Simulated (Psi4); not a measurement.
C₂H₅BrFIn, singlet, at a GFN2-xTB geometry (such geometries of metal compounds can be far from the true shape) (core potentials on In); PBE/def2-TZVPD run with Psi4 1.11.

The Psi4 input:
```
memory 2 GB

molecule {
0 1
In    0.05992505   -0.19754182   -0.29773471
F     1.30080263    0.71645914   -1.55875166
Br   -0.28693707    1.23300048    1.73970975
C    -0.59086069   -2.20927390   -1.16234610
C     0.04528876   -2.37829963   -2.51448691
H    -1.67742397   -2.16552326   -1.19533323
H    -0.26449938   -2.94845082   -0.43381584
H     1.13306243   -2.35151678   -2.44391882
H    -0.27131383   -1.59165245   -3.19989140
H    -0.24714693   -3.34101527   -2.93811867
}

set {
  basis def2-tzvpd
}

energy('pbe')
print_variables()
```

It wrote (shortened):

```
   => Loading Basis Set <=

    Name: DEF2-TZVPD
    Role: ORBITAL
    Keyword: BASIS

    !!!  WARNING: ECP capability is in beta. Please check occupations closely.  !!!

         ---------------------------------------------------------
                                   SCF
               by Justin Turney, Rob Parrish, Andy Simmonett
                          and Daniel G. A. Smith
                              RKS Reference
         ---------------------------------------------------------

  ==> Geometry <==

    Molecular point group: c1
    Full point group: C1

    Geometry (in Angstrom), charge = 0, multiplicity = 1:

       Center              X                  Y                   Z               Mass
    ------------   -----------------  -----------------  -----------------  -----------------
         IN           0.055502545763    -0.283019250275    -0.376529797680   114.903878776000
         F            1.296380125763     0.630981709725    -1.637546747680    18.998403162730
         BR          -0.291359574237     1.147523049725     1.660914662320    78.918337600000
         C           -0.595283194237    -2.294751330275    -1.241141187680    12.000000000000
         C            0.040866255763    -2.463777060275    -2.593281997680    12.000000000000
         H           -1.681846474237    -2.251000690275    -1.274128317680     1.007825032230
         H           -0.268921884237    -3.033928250275    -0.512610927680     1.007825032230
         H            1.128639925763    -2.436994210275    -2.522713907680     1.007825032230
         H           -0.275736334237    -1.677129880275    -3.278686487680     1.007825032230
         H           -0.251569434237    -3.426492700275    -3.016913757680     1.007825032230

  Running in c1 symmetry.

  Rotational constants: A =      0.15591  B =      0.02606  C =      0.02252 [cm^-1]
  Rotational constants: A =   4673.98359  B =    781.26435  C =    675.07849 [MHz]
  Nuclear repulsion =  439.629503122189874

  Charge       = 0
  Multiplicity = 1
  Electrons    = 82
  Nalpha       = 41
  Nbeta        = 41

  ==> Algorithm <==

  SCF Algorithm Type is DF.
  DIIS enabled.
  MOM disabled.
  Fractional occupation disabled.
  Guess Type is SAD.
  Energy threshold   = 1.00e-06
  Density threshold  = 1.00e-06
  Integral threshold = 1.00e-12

  ==> Primary Basis <==

  Basis Set: DEF2-TZVPD
    Blend: DEF2-TZVPD
    Number of shells: 102
    Number of basis functions: 272
    Number of Cartesian functions: 308
    Spherical Harmonics?: true
    Max angular momentum: 3

  Core potential: DEF2-TZVPD
    Number of shells: 4
    Number of ECP primitives: 18
    Number of ECP core electrons: 28
    Max angular momentum: 3

  ==> DFT Potential <==

   => LibXC <=

    Version 7.1.2
    S. Lehtola, C. Steigemann, M. J. T. Oliveira, and M. A. L. Marques,  SoftwareX 7, 1–5 (2018) (10.1016/j.softx.2017.11.002)

   => Composite Functional: PBE <=

    PBE GGA Exchange-Correlation Functional

    J.P. Perdew et. al., Phys. Rev. Lett., 77(18), 3865-3868, 1996

    Deriv               =              1
    GGA                 =           TRUE
    Meta                =          FALSE

    Exchange Hybrid     =          FALSE
    MP2 Hybrid          =          FALSE

   => Exchange Functionals <=

    1.0000     XC_GGA_X_PBE

   => Correlation Functionals <=

    1.0000     XC_GGA_C_PBE

   => LibXC Density Thresholds  <==

    XC_GGA_C_PBE:  1.00E-12
    XC_GGA_X_PBE:  1.00E-15

   => Molecular Quadrature <=

    Radial Scheme          =       TREUTLER
    Pruning Scheme         =           NONE
    Nuclear Scheme         =       TREUTLER

    Blocking Scheme        =         OCTREE
    BS radius alpha        =              1
    Pruning alpha          =              1
    Radial Points          =             75
    Spherical Points       =            302
    Total Points           =         216199
    Total Blocks           =           1686
    Max Points             =            256
[...]
    wK tasked:                   No
    Algorithm:                 Core
    Schwarz Cutoff:           1E-12
    Mask sparsity (%):       7.2313
    Fitting Condition:        1E-10

   => Auxiliary Basis Set <=

  Basis Set: (DEF2-TZVPD AUX)
    Blend: DEF2-UNIVERSAL-JKFIT
    Number of shells: 211
    Number of basis functions: 801
    Number of Cartesian functions: 1051
    Spherical Harmonics?: true
    Max angular momentum: 5

  Minimum eigenvalue in the overlap matrix is 1.4123596620E-05.
  Reciprocal condition number of the overlap matrix is 1.1451359594E-06.
    Using symmetric orthogonalization.

  ==> Pre-Iterations <==

  SCF Guess: Superposition of Atomic Densities via on-the-fly atomic UHF (no occupation information).

   -------------------------
    Irrep   Nso     Nmo
   -------------------------
     A        272     272
   -------------------------
    Total     272     272
   -------------------------

  ==> Iterations <==

                           Total Energy        Delta E     RMS |[F,P]|

   @DF-RKS iter SAD: -2940.19423802209303   -2.94019e+03   0.00000e+00
   @DF-RKS iter   1: -2941.73497748623186   -1.54074e+00   7.51527e-03 ADIIS/DIIS
   @DF-RKS iter   2: -2936.48297751022892    5.25200e+00   1.19383e-02 ADIIS/DIIS
   @DF-RKS iter   3: -2941.74048854042667   -5.25751e+00   5.54470e-03 ADIIS/DIIS
   @DF-RKS iter   4: -2942.86161525169337   -1.12113e+00   1.15754e-03 ADIIS/DIIS
   @DF-RKS iter   5: -2942.83301542528807    2.85998e-02   1.44360e-03 ADIIS/DIIS
   @DF-RKS iter   6: -2942.92349274742855   -9.04773e-02   2.99270e-04 ADIIS/DIIS
   @DF-RKS iter   7: -2942.92486104471254   -1.36830e-03   2.35652e-04 ADIIS/DIIS
   @DF-RKS iter   8: -2942.92662869529386   -1.76765e-03   3.94906e-05 DIIS
   @DF-RKS iter   9: -2942.92668420550672   -5.55102e-05   1.46270e-05 DIIS
   @DF-RKS iter  10: -2942.92669191181585   -7.70631e-06   2.97044e-06 DIIS
   @DF-RKS iter  11: -2942.92669225075315   -3.38937e-07   8.08253e-07 DIIS
  Energy and wave function converged.

  ==> Post-Iterations <==

   Electrons on quadrature grid:
      Ntotal   =   81.9999585703 ; deviation = -4.143e-05

    Orbital Energies [Eh]
    ---------------------

    Doubly Occupied:

[...]
    Virtual:

[...]
    Final Occupation by Irrep:
              A
    DOCC [    41 ]
    NA   [    41 ]
    NB   [    41 ]

  @DF-RKS Final Energy: -2942.92669225075315

   => Energetics <=

    Nuclear Repulsion Energy =            439.6295031221898739
    One-Electron Energy =               -5039.4907094336504088
    Two-Electron Energy =                1787.5718646933514719
    DFT Exchange-Correlation Energy =    -130.6373506326441145
    Empirical Dispersion Energy =           0.0000000000000000
    VV10 Nonlocal Energy =                  0.0000000000000000
    Total Energy =                      -2942.9266922507531490

Computation Completed

Properties will be evaluated at   0.000000,   0.000000,   0.000000 [a0]

Properties computed using the SCF density matrix

 Multipole Moments:

 ------------------------------------------------------------------------------------
     Multipole            Electronic (a.u.)      Nuclear  (a.u.)        Total (a.u.)
 ------------------------------------------------------------------------------------

 L = 1.  Multiply by 2.5417464519 to convert [e a0] to [Debye]
 Dipole X            :          3.1163425           -3.8560737           -0.7397312
 Dipole Y            :          1.2362856           -2.7929740           -1.5566884
 Dipole Z            :         -3.8067008            3.5439436           -0.2627572
 Magnitude           :                                                    1.7434226

 ------------------------------------------------------------------------------------

  Variable Map:
  ----------------------------------------------------------------------------
[...]
  Array Variable Map:
  ----------------------------------------------------------------------------
[...]
[...]
```
